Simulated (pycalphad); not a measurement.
CALPHAD calculation (pycalphad, COST 507 light-alloy database (1999)), 1 atm. The database dates from 1999; later assessments differ in places, in temperatures and in the compounds included. Amounts are mole fractions of atoms. Diffusion is slow at the low end, where real alloys seldom reach equilibrium.

### Question
Give the equilibrium state of Ti-2.59W (at.%) at 297 °C.

### Answer
HCP_A3, fraction 0.969, with <0.01 W at.%; BCC_A2, fraction 0.031, with 84.3 W at.%.

### Question
Give the equilibrium state of Ti-2.59W (at.%) at 1737 °C.

### Answer
LIQUID, fraction 0.722, with 1.6 W at.%; BCC_A2, fraction 0.278, with 5.1 W at.%.

BCC_A2 is bcc; HCP_A3 is hcp.
